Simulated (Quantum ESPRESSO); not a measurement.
# Rb2LiYCl6 (Fm-3m) under strain

```xyz
10
Lattice="0.0000 5.2402 5.2402 5.2402 0.0000 5.2402 5.2402 5.2402 0.0000" Properties=species:S:1:pos:R:3 pbc="T T T"
Rb     7.8603     7.8603     7.8603
Rb     2.6201     2.6201     2.6201
Li     5.2402     5.2402     5.2402
Y      0.0000     0.0000     0.0000
Cl     2.6380     5.2402     5.2402
Cl     7.8423     5.2402     5.2402
Cl     5.2402     2.6380     5.2402
Cl     5.2402     7.8423     5.2402
Cl     5.2402     5.2402     2.6380
Cl     5.2402     5.2402     7.8423
```
Geometry: a computed entry of the Materials Project; it was not checked against measured cells. It is Rb2LiYCl6 in Fm-3m; whether this form has been observed was not checked. Stability against distortions was not tested. The run has no spin polarisation.

Isotropic strain: all lattice vectors are scaled together, so the volume changes by about three times as much; fractional positions kept.

Method: field gradients by a PBE PAW density (pw.x of a modified build of Quantum ESPRESSO, JTH datasets) with the all-electron reconstruction of Petrilli and co-workers, 25 Ha, k-mesh 4×4×4 through Γ. Values are those of the named site's first atom. Cores are frozen. Against all-electron runs on small test molecules, this scheme's |Vzz| missed by +6 % on Li, −3 to −9 % on Cl. Rb, Y had no test against all-electron runs. Static lattice: thermal averaging is not included.

Unchanged cell: Vzz Cl (a.u.) = 0.463.

**Question.** How do these values move along the path (lattice scale factor: 0.98, 1.02)?

**Answer.** 
```json
[
 {"lattice scale factor": "0.98", "Vzz Cl (a.u.)": "0.381"},
 {"lattice scale factor": "1", "Vzz Cl (a.u.)": "0.463"},
 {"lattice scale factor": "1.02", "Vzz Cl (a.u.)": "0.539"}
]
```
